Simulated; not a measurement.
Worked example: self-consistent single point of a (111) slab of Cu (cut from a parent of space group no. 225; 5 atoms in the cell) in the unnamed code.

Method: PBE (plane waves, PAW; the unnamed code).

```
Cu
1.0
    2.56031     0.00000     0.00000
    1.28016     2.21730     0.00000
    0.00000     0.00000    22.36192
Cu
5
Direct
  0.00000   0.00000   0.31303
  0.33333   0.33333   0.40652
  0.66667   0.66667   0.50000
  0.00000   0.00000   0.59349
  0.33333   0.33333   0.68697
```

Reference input (self-consistent single point, DFT, PBE, plane waves, default PAW files): basis.ecutwfc = 30.9 Ry; kpoints.mp_grid.grid = 13 13 1; hamiltonian.xc = pbe; hamiltonian.pseudopotentials = {kind: paw} (the program's default PAW files); scf.occupations.method = gaussian; scf.occupations.width = 0.0073 Ry. This run's input differs from it in these lines:

Input for the unnamed code:
```diff
@@ -15,3 +15,3 @@
 kpoints:
-  mp_grid: { grid: [13, 13, 1] }
+  mp_grid: { grid: [28, 28, 1] }
 hamiltonian:
```

Output (repeated stretches shortened):

```
SCF iter   1: F=—  HF=-33124.939853 eV  |F-HF|=—  |Δ(HF+E_count)|=         —  Δρ=1.37e-3  dr2=1.30e-2  ethr=1.77e-3  ⟨swp⟩=7.8  Hψ=18816  notcnv=0  defer=92
all-band conjugate gradients solve this SCF's bands
preconditioner: auto → LDOS
SCF iter   2: F=—  HF=-33124.945419 eV  |F-HF|=—  |Δ(HF+E_count)|=   5.57e-3  Δρ=3.36e-3  dr2=1.59e-2  ethr=1.37e-5  ⟨swp⟩=2.6  Hψ=9788  notcnv=0  defer=164
   [... lines left out ...]
SCF iter   6: F=—  HF=-33124.942396 eV  |F-HF|=—  |Δ(HF+E_count)|=   4.53e-5  Δρ=6.51e-5  dr2=3.83e-6  ethr=8.69e-8  ⟨swp⟩=2.0  Hψ=6312  notcnv=0  defer=164
SCF iter   7: F=—  HF=-33124.942396 eV  |F-HF|=—  |Δ(HF+E_count)|=   5.90e-8  Δρ=2.55e-5  dr2=5.67e-7  ethr=4.03e-9  ⟨swp⟩=2.7  Hψ=8016  notcnv=0  defer=164
SCF iter   8: F=—  HF=-33124.942396 eV  |F-HF|=—  |Δ(HF+E_count)|=   1.53e-7  Δρ=1.05e-5  dr2=1.09e-7  ethr=5.97e-10  ⟨swp⟩=2.1  Hψ=6405  notcnv=0  defer=162
SCF iter   9: F=-33124.942396 eV  HF=-33124.942397 eV  |F-HF|=1.02e-7  |Δ(HF+E_count)|=   1.37e-7  Δρ=1.05e-5  dr2=9.53e-8  ethr=1.05e-10  ⟨swp⟩=13.0  Hψ=22503  notcnv=0
SCF 1 converged in 9 iterations: F = -33124.942396 eV  dr2 = 9.53e-8
Free energy (F): -33124.942396 eV
Internal energy: -33124.938754 eV  (E = F + TS)
E sigma→0 (E₀):  -33124.940575 eV
Entropy (-TS):   -0.003642 eV (-0.728 meV/atom)
Fermi energy:    5.274667 eV
--- Forces (eV/Å), atoms counted from 1 ---
  atom   1  Cu     0.00000000    -0.00000000     0.03455755
  atom   2  Cu     0.00000000     0.00000000    -0.02904050
  atom   3  Cu    -0.00000000     0.00000000     0.00000000
  atom   4  Cu     0.00000000    -0.00000000     0.02904050
  atom   5  Cu    -0.00000000     0.00000000    -0.03455755
--- Stress (GPa, compression-positive) ---
       -1.170940      -0.000000       0.000000
       -0.000000      -1.170940       0.000000
       -0.000000       0.000000      -0.211827
  P = ⅓ Tr σ = -0.8512 GPa (-8.512 kbar)
  The stress holds the Pulay correction. Without it, at fixed plane waves, as pw.x and ABINIT print it: P = -0.9087 GPa
```

The run converged in 9 iterations. Against the reference run the free energy rises by 1.9 meV/atom and the largest force goes from 0.041 to 0.035 eV/Å.

The starting cell has typed, rounded lattice constants, without a prior relaxation at this level. The slab is cut from that crystal, and its faces are unrelaxed. Its lattice was rescaled by up to half a per cent. Spin polarisation is off.
